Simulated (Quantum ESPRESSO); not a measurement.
# Quantum ESPRESSO run on Ni (Fm-3m, 1 atom in the cell): self-consistent single point

Level of theory: PBE, PSlibrary PAW (PBE) pseudopotentials (plane waves; Quantum ESPRESSO).

The input file:

```fortran
&CONTROL
   calculation = 'scf'
   prefix = 'Ni'
   outdir = './tmp/'
   pseudo_dir = './'
   tprnfor = .true.
   tstress = .true.
/
&SYSTEM
   ibrav = 0
   nat = 1
   ntyp = 1
   ecutwfc = 50
   ecutrho = 300
   occupations = 'smearing'
   smearing = 'gauss'
   degauss = 0.0073499
   nspin = 2
   starting_magnetization(1) = 0.100
/
&ELECTRONS
   conv_thr = 1.0d-10
   mixing_beta = 0.3
/
ATOMIC_SPECIES
Ni    58.6934  Ni.pbe-n-kjpaw_psl.1.0.0.UPF
CELL_PARAMETERS {angstrom}
   0.00000000     1.75472000     1.75472000
   1.75472000     0.00000000     1.75472000
   1.75472000     1.75472000     0.00000000
ATOMIC_POSITIONS {crystal}
Ni    0.00000000    0.00000000    0.00000000
K_POINTS {automatic}
16 16 16  0 0 0
```

The program printed (abridged):

```
     file Ni.pbe-n-kjpaw_psl.1.0.0.UPF: wavefunction(s)  4S 3D renormalized
     Message from routine setup:
     using ibrav=0 with symmetry is DISCOURAGED, use correct ibrav instead
     G-vector sticks info
     --------------------
     sticks:   dense  smooth     PW     G-vecs:    dense   smooth      PW
     Sum         451     301    109                 6375     3479     725

     bravais-lattice index     =            0
     lattice parameter (alat)  =       4.6894  a.u.
     unit-cell volume          =      72.9206 (a.u.)^3
     number of atoms/cell      =            1
     number of atomic types    =            1
     number of electrons       =        10.00
     number of Kohn-Sham states=            9
     kinetic-energy cutoff     =      50.0000  Ry
     charge density cutoff     =     300.0000  Ry
     scf convergence threshold =      1.0E-10
     mixing beta               =       0.3000
     number of iterations used =            8  plain     mixing
     Exchange-correlation= SLA  PW   PBX  PBC
                           (   1   4   3   4   0   0   0)

     crystal axes: (cart. coord. in units of alat)
               a(1) = (   0.000000   0.707107   0.707107 )
               a(2) = (   0.707107   0.000000   0.707107 )
               a(3) = (   0.707107   0.707107   0.000000 )

     reciprocal axes: (cart. coord. in units 2 pi/alat)
               b(1) = ( -0.707107  0.707107  0.707107 )
               b(2) = (  0.707107 -0.707107  0.707107 )
               b(3) = (  0.707107  0.707107 -0.707107 )

     ./Ni.pbe-n-kjpaw_psl.1.0.0.UPF
     Pseudo is Projector augmented-wave + core cor, Zval = 10.0
     Shape of augmentation charge: PSQ
     Using radial grid of 1195 points,  6 beta functions with:
     Q(r) pseudized with 0 coefficients

     atomic species   valence    mass     pseudopotential
     Ni               10.00    58.69340     Ni( 1.00)

     Starting magnetic structure
     atomic species   magnetization
     Ni              0.100

     48 Sym. Ops., with inversion, found

   Cartesian axes

     site n.     atom                  positions (alat units)
         1        Ni     tau(   1) = (   0.0000000   0.0000000   0.0000000  )

     number of k points=   145  Gaussian smearing, width (Ry)=  0.0073

     Number of k-points >= 100: set verbosity='high' to print them.

     Dense  grid:     6375 G-vectors     FFT dimensions: (  25,  25,  25)

     Smooth grid:     3479 G-vectors     FFT dimensions: (  24,  24,  24)

     Initial potential from superposition of free atoms

     starting charge       9.9998, renormalised to      10.0000

     Self-consistent Calculation

     iteration #  1     ecut=    50.00 Ry     beta= 0.30
     Davidson diagonalization with overlap
     ethr =  1.00E-02,  avg # of iterations =  4.8

     Threshold (ethr) on eigenvalues was too large:
     Diagonalizing with lowered threshold

     Davidson diagonalization with overlap
     ethr =  4.60E-05,  avg # of iterations =  5.8

     total energy              =    -185.70236805 Ry
     estimated scf accuracy    <       0.00395227 Ry

     total magnetization       =     0.64 Bohr mag/cell
     absolute magnetization    =     0.65 Bohr mag/cell

     iteration #  2     ecut=    50.00 Ry     beta= 0.30
     Davidson diagonalization with overlap
     ethr =  3.95E-05,  avg # of iterations =  1.5

     total energy              =    -185.70363532 Ry
     estimated scf accuracy    <       0.00131897 Ry

     total magnetization       =     0.64 Bohr mag/cell
     absolute magnetization    =     0.66 Bohr mag/cell

     iteration #  3     ecut=    50.00 Ry     beta= 0.30
     Davidson diagonalization with overlap
     ethr =  1.32E-05,  avg # of iterations =  1.2

     total energy              =    -185.70461403 Ry
     estimated scf accuracy    <       0.00056354 Ry

     total magnetization       =     0.62 Bohr mag/cell
     absolute magnetization    =     0.66 Bohr mag/cell

   [... 7 blocks of this kind left out ...]

     iteration # 11     ecut=    50.00 Ry     beta= 0.30
     Davidson diagonalization with overlap
     ethr =  1.19E-11,  avg # of iterations =  2.6

     total energy              =    -185.70491377 Ry
     estimated scf accuracy    <          3.4E-10 Ry

     total magnetization       =     0.60 Bohr mag/cell
     absolute magnetization    =     0.69 Bohr mag/cell

     iteration # 12     ecut=    50.00 Ry     beta= 0.30
     Davidson diagonalization with overlap
     ethr =  3.41E-12,  avg # of iterations =  2.2

     Magnetic moment per site  (integrated on atomic sphere of radius R)
     atom   1 (R=0.412)  charge=  8.7016  magn=  0.6404

     End of self-consistent calculation

     Number of k-points >= 100: set verbosity='high' to print the bands.

     the Fermi energy is    13.8279 ev

!    total energy              =    -185.70491377 Ry
     estimated scf accuracy    <          5.6E-11 Ry
     smearing contrib. (-TS)   =      -0.00060703 Ry
     internal energy E=F+TS    =    -185.70430674 Ry

     The total energy is F=E-TS. E is the sum of the following terms:
     one-electron contribution =      -9.94391649 Ry
     hartree contribution      =      20.18947233 Ry
     xc contribution           =     -41.74932198 Ry
     ewald contribution        =     -69.13366591 Ry
     one-center paw contrib.   =     -85.06687470 Ry

     total magnetization       =     0.60 Bohr mag/cell
     absolute magnetization    =     0.69 Bohr mag/cell

     convergence has been achieved in  12 iterations

     Forces acting on atoms (cartesian axes, Ry/au):

     atom    1 type  1   force =     0.00000000    0.00000000    0.00000000

     Total force =     0.000000     Total SCF correction =     0.000000

          total   stress  (Ry/bohr**3)                   (kbar)     P=        8.19
   0.00005567   0.00000000   0.00000000            8.19        0.00        0.00
   0.00000000   0.00005567  -0.00000000            0.00        8.19       -0.00
  -0.00000000  -0.00000000   0.00005567           -0.00       -0.00        8.19

   JOB DONE.
```

The run converged in 12 iterations.

The starting cell has typed, rounded lattice constants, without a prior relaxation at this level. Its lattice was rescaled by up to half a per cent. With one magnetic atom in the cell only a parallel order is possible.
